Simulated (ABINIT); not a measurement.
# ABINIT run on As₂S (I4_1/amd, 6 atoms in the cell): self-consistent single point

Computed with PBEsol, norm-conserving pseudopotentials (PseudoDojo nc-sr-04 PBEsol standard) (plane waves; ABINIT).

The input file:

```
# As2S, PseudoDojo nc-sr-04 PBEsol standard
pp_dirpath "./"
pseudos "As.upf, S.upf"
acell 3*1.0
rprim
        -6.6262868615    6.6262868615    4.6977079677
         6.6262868615   -6.6262868615    4.6977079677
         6.6262868615    6.6262868615   -4.6977079677
natom 6
ntypat 2
znucl 33 16
typat 1 1 1 1 2 2
xred
         0.8750000000    0.1250000000    0.7500000000
         0.8750000000    0.6250000000    0.7500000000
         0.3750000000    0.1250000000    0.2500000000
         0.8750000000    0.1250000000    0.2500000000
         0.5000000000    0.5000000000    0.0000000000
         0.2500000000    0.7500000000    0.5000000000
ecut 42
occopt 6
tsmear 0.00734986
nband 46
kptopt 1
ngkpt 4 4 4
nshiftk 1
shiftk 0 0 0
nstep 60
tolvrs 1.0e-10
prtwf 0
prtden 0
enunit 2
```

Output, abridged:

```
 Symmetries : space group I4_1/a m d (#141); Bravais tI (body-center tetrag.)

 -outvars: echo values of preprocessed input variables --------
            acell      1.0000000000E+00  1.0000000000E+00  1.0000000000E+00 Bohr
             ecut      4.20000000E+01 Hartree
           enunit           2
              ixc     -116133
         kptrlatt        4    0    0      0    4    0      0    0    4
          kptrlen      3.75816637E+01
            natom           6
            nband          46
            ngfft          64      64      64
             nkpt          13
            nstep          60
             nsym          16
           ntypat           2
           occopt           6
            rprim     -6.6262868615E+00  6.6262868615E+00  4.6977079677E+00
                       6.6262868615E+00 -6.6262868615E+00  4.6977079677E+00
                       6.6262868615E+00  6.6262868615E+00 -4.6977079677E+00
          spgroup         141
           tolvrs      1.00000000E-10
           tsmear      7.34986000E-03 Hartree
            typat      1  1  1  1  2  2
             xred      8.7500000000E-01  1.2500000000E-01  7.5000000000E-01
                       8.7500000000E-01  6.2500000000E-01  7.5000000000E-01
                       3.7500000000E-01  1.2500000000E-01  2.5000000000E-01
                       8.7500000000E-01  1.2500000000E-01  2.5000000000E-01
                       5.0000000000E-01  5.0000000000E-01  0.0000000000E+00
                       2.5000000000E-01  7.5000000000E-01  5.0000000000E-01
            znucl       33.00000   16.00000

== DATASET  1 ==================================================================

 Real(R)+Recip(G) space primitive vectors, cartesian coordinates (Bohr,Bohr^-1):
 R(1)= -6.6262869  6.6262869  4.6977080  G(1)=  0.0000000  0.0754570  0.1064349
 R(2)=  6.6262869 -6.6262869  4.6977080  G(2)=  0.0754570  0.0000000  0.1064349
 R(3)=  6.6262869  6.6262869 -4.6977080  G(3)=  0.0754570  0.0754570  0.0000000
 Unit cell volume ucvol=  8.2506179E+02 bohr^3
 Angles (23,13,12)=  1.01585762E+02  1.01585762E+02  1.26750459E+02 degrees

 getcut: wavevector=  0.0000  0.0000  0.0000  ngfft=  64  64  64
         ecut(hartree)=     42.000   => boxcut(ratio)=   2.09313

12 -116133 2 -1 1342                          pspcod,pspxc,lmax,lloc,mmax
     nproj     2     2     2

12 -116133 2 -1 1146                          pspcod,pspxc,lmax,lloc,mmax
     nproj     2     2     2

   9.54741818E+03                                ecore*ucvol(ha*bohr**3)

_setup2: Arith. and geom. avg. npw (full set) are   10727.609   10727.603

--- !BeginCycle
solver: {iscf: 7, nstep: 60, nline: 4, wfoptalg: 0, }
tolerances: {tolvrs: 1.00E-10, }
...

     iter   Etot(hartree)      deltaE(h)  residm     vres2
 ETOT  1  -440.28906851229    -4.403E+02 1.281E+00 6.008E+02
 ETOT  2  -445.67469898302    -5.386E+00 7.282E-02 6.772E+02
 ETOT  3  -445.74216767027    -6.747E-02 1.088E-02 6.114E+01
 ETOT  4  -445.74315148284    -9.838E-04 1.666E-02 5.517E+01
 ETOT  5  -445.74995397511    -6.802E-03 2.637E-03 5.139E+00
 ETOT  6  -445.75060644325    -6.525E-04 2.504E-03 3.528E-01
 ETOT  7  -445.75065336621    -4.692E-05 1.700E-03 1.515E-03
 ETOT  8  -445.75065352741    -1.612E-07 1.623E-03 3.259E-05
 ETOT  9  -445.75065353087    -3.460E-09 8.867E-04 6.640E-06
 ETOT 10  -445.75065353181    -9.405E-10 6.975E-04 8.216E-09
 ETOT 11  -445.75065353181     3.126E-12 3.420E-04 1.174E-10
 ETOT 12  -445.75065353179     1.103E-11 2.485E-04 4.996E-13

 At SCF step   12       vres2   =  5.00E-13 < tolvrs=  1.00E-10 =>converged.

 Cartesian components of stress tensor (hartree/bohr^3)
  sigma(1 1)=  1.22742401E-04  sigma(3 2)=  0.00000000E+00
  sigma(2 2)=  1.22742401E-04  sigma(3 1)=  0.00000000E+00
  sigma(3 3)=  1.52104208E-04  sigma(2 1)=  0.00000000E+00

 ----iterations are completed or convergence reached----

 reduced coordinates (array xred) for    6 atoms
       0.875000000000      0.125000000000      0.750000000000
       0.875000000000      0.625000000000      0.750000000000
       0.375000000000      0.125000000000      0.250000000000
       0.875000000000      0.125000000000      0.250000000000
       0.500000000000      0.500000000000      0.000000000000
       0.250000000000      0.750000000000      0.500000000000
 cartesian forces (eV/Angstrom) at end:
    1      0.00000000000000    -0.00000000000000     0.00000000000000
    2      0.00000000000000    -0.00000000000000     0.00000000000000
    3     -0.00000000000000    -0.00000000000000     0.00000000000000
    4      0.00000000000000     0.00000000000000     0.00000000000000
    5     -0.00000000000000    -0.00000000000000    -0.00000000000000
    6      0.00000000000000     0.00000000000000     0.00000000000000
 frms,max,avg= 9.1706855E-29 1.7319615E-28   0.000E+00  0.000E+00  0.000E+00 e/A
 length scales=  1.000000000000  1.000000000000  1.000000000000 bohr
              =  0.529177208590  0.529177208590  0.529177208590 angstroms
 Fermi (or HOMO) energy (hartree) =   0.19583   Average Vxc (hartree)=  -0.39771
 Eigenvalues (hartree) for nkpt=  13  k points:
 kpt#   1, nband= 46, wtk=  0.01563, kpt=  0.0000  0.0000  0.0000 (reduced coord)
  -1.13887   -1.13840   -1.13840   -1.13798   -1.13747   -1.13747   -1.13742   -1.13737
  -1.13708   -1.13685   -1.13685   -1.13669   -1.13555   -1.13421   -1.13378   -1.13378
  -1.13332   -1.13332   -1.13325   -1.13168   -0.37072   -0.28264   -0.19448   -0.19448
  -0.18128   -0.12366   -0.03298   -0.02004    0.02009    0.03900    0.03900    0.07050
   0.07050    0.09021    0.09021    0.13822    0.29853    0.29853    0.29872    0.30674
   0.32318    0.38452    0.40036    0.40037    0.42088    0.42624
      occupation numbers for kpt#   1
   2.00000    2.00000    2.00000    2.00000    2.00000    2.00000    2.00000    2.00000
   2.00000    2.00000    2.00000    2.00000    2.00000    2.00000    2.00000    2.00000
   2.00000    2.00000    2.00000    2.00000    2.00000    2.00000    2.00000    2.00000
   2.00000    2.00000    2.00000    2.00000    2.00000    2.00000    2.00000    2.00000
   2.00000    2.00000    2.00000    2.00000    0.00000    0.00000    0.00000    0.00000
   0.00000    0.00000    0.00000    0.00000    0.00000    0.00000
 prteigrs : prtvol=0 or 1, do not print more k-points.

 Fermi (or HOMO) energy (eV) =   5.32887   Average Vxc (eV)= -10.82220
 Eigenvalues (   eV  ) for nkpt=  13  k points:
 kpt#   1, nband= 46, wtk=  0.01563, kpt=  0.0000  0.0000  0.0000 (reduced coord)
 -30.99028  -30.97744  -30.97744  -30.96605  -30.95223  -30.95223  -30.95080  -30.94949
 -30.94145  -30.93524  -30.93524  -30.93087  -30.89990  -30.86341  -30.85174  -30.85174
 -30.83925  -30.83925  -30.83737  -30.79454  -10.08786   -7.69111   -5.29203   -5.29203
  -4.93280   -3.36498   -0.89743   -0.54540    0.54679    1.06125    1.06125    1.91850
   1.91850    2.45484    2.45484    3.76119    8.12331    8.12331    8.12855    8.34671
   8.79409   10.46339   10.89431   10.89456   11.45273   11.59851
 prteigrs : prtvol=0 or 1, do not print more k-points.

--- !EnergyTerms
comment             : Components of total free energy in Hartree
kinetic             :  3.12442416321035E+02
hartree             :  1.31319367083547E+02
xc                  : -1.00234455102128E+02
Ewald energy        : -2.48849940411559E+02
psp_core            :  1.15717614504579E+01
local_psp           : -3.45745314667180E+02
non_local_psp       : -2.06253614540978E+02
internal            : -4.45749779866806E+02
'-kT*entropy'       : -8.73664988338227E-04
total_energy        : -4.45750653531794E+02
total_energy_eV     : -1.21294921390995E+04
band_energy         : -4.67080118597361E+01
...

-Cartesian components of stress tensor (GPa)         [Pressure= -3.8992E+00 GPa]
- sigma(1 1)=  3.61120552E+00  sigma(3 2)=  0.00000000E+00
- sigma(2 2)=  3.61120552E+00  sigma(3 1)=  0.00000000E+00
- sigma(3 3)=  4.47505953E+00  sigma(2 1)=  0.00000000E+00

 Calculation completed.
```

The run converged in 12 iterations.

The starting cell comes from a database of computed structures (which also holds hypothetical and non-ambient phases and stackings), without a prior relaxation at this level. With a pressure of about -4 GPa the cell is away from its equilibrium volume at this level. The run gives no clean gap (levels at the Fermi energy touch, overlap or are partly filled at this smearing), which alone does not show that the compound is a metal.

Cost on one core of a shared machine: roughly 8 min.
